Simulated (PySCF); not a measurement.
Gas-phase reaction: i-Si₄H₁₀ + 2 H → 4 SiH₃

Method: PySCF energies plus ideal-gas RRHO corrections (1 bar). † marks an energy on the PBE0/def2-TZVP geometry and frequencies; other levels use their own. MP2 freezes the core. Open shells (unrestricted): H (multiplicity 2), SiH₃ (multiplicity 2); the rest are closed-shell singlets. B3LYP is the form with VWN-RPA correlation. MP2 isn't extrapolated to the basis-set limit; its ΔH°(298 K) is 196.4 kJ in def2-SVP and 215.3 kJ in def2-TZVPP. The harmonic model lacks anharmonicity and excited electronic states, which grow with temperature; levels with a mode under 35 cm⁻¹ are left out. Internal rotation in i-Si₄H₁₀ is treated as a harmonic vibration of one conformer, which makes the entropy rough.

```csv
level,"ΔE electronic, kJ","ΔH°(298 K), kJ","ΔS°(298 K), J/K","ΔG°(800 K), kJ"
B3LYP/def2-TZVP†,139,142,230,-29
BLYP/def2-TZVP†,126,129,230,-41
HF/def2-TZVP†,89,92,230,-79
M06-2X/def2-TZVP†,174,177,230,6
MP2/def2-TZVPP†,212,215,230,45
PBE0/def2-SVP†,203,206,230,35
PBE0/def2-TZVP,197,200,230,29
r2SCAN/def2-TZVP†,169,172,230,1
LDA/def2-TZVP†,255,258,230,87
ωB97M-V/def2-TZVP†,213,216,230,45
ωB97X-V/def2-TZVP†,227,230,230,59
```
ΔH° is lowest at HF/def2-TZVP† and highest at LDA/def2-TZVP†. No reference value is set beside these.
